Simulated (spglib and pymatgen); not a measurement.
The cell below is in an arbitrary setting: basis, origin, orientation and order of atoms are not standard.

```
NaLiSi2H4O7
1.0
    6.74005     0.33067     6.54286
   11.48919    11.09127    -0.86356
    3.46849     9.30540    -2.66148
H Li Na O Si
8 2 2 14 4
Direct
  0.69892   0.76923   0.86311
  0.99792   0.67123   0.76011
  0.38332   0.61563   0.95591
  0.75172   0.22103   0.51391
  0.27392   0.33443   0.62771
  0.17672   0.65583   0.74931
  0.45272   0.31903   0.61691
  0.06732   0.37463   0.42111
  0.46552   0.76473   0.40911
  0.98512   0.22553   0.96791
  0.62142   0.95293   0.87681
  0.82922   0.03733   0.50021
  0.84662   0.67843   0.02741
  0.35392   0.04193   0.40791
  0.76312   0.72353   0.63551
  0.50732   0.76513   0.21211
  0.68752   0.26673   0.74151
  0.60402   0.31183   0.34961
  0.26572   0.74833   0.48731
  0.18492   0.24193   0.88971
  0.12902   0.61363   0.87461
  0.22532   0.49513   0.68851
  0.32162   0.37663   0.50241
  0.22532   0.99513   0.68851
  0.09672   0.94833   0.96911
  0.94332   0.22513   0.16491
  0.38782   0.74313   0.15661
  0.06282   0.24713   0.22041
  0.36842   0.13593   0.13721
  0.08222   0.85433   0.23981
```

Q: What is the symmetry of this crystal? Give space group, standard cell and sites.

A: Monoclinic, point group 2/m, Pearson symbol mS60; the primitive cell holds 30 atoms. Sites, in one of the equivalent choices of origin:

Space group C2/c (No. 15); a = 14.5648 Å, b = 8.4190 Å, c = 5.1256 Å, α = γ = 90.00°, β = 96.68°

```csv
atom,site,symmetry,x,y,z
Na,4e,2,0.0000,0.1461,0.7500
Li,4e,2,0.0000,0.4902,0.2500
Si,8f,1,0.1867,0.4028,0.0536
H,8f,1,0.1518,0.1005,0.4751
H,8f,1,0.0832,0.1953,0.2701
O,8f,1,0.0772,0.3708,0.0116
O,8f,1,0.2792,0.0454,0.6376
O,4c,-1,0.2500,0.2500,0.0000
O,8f,1,0.0866,0.1088,0.4009
```

The structure is the DFT-relaxed one (GGA, GGA+U or r2SCAN) of Materials Project entry mp-1192726. By spglib and pymatgen, symprec 0.01 Å.
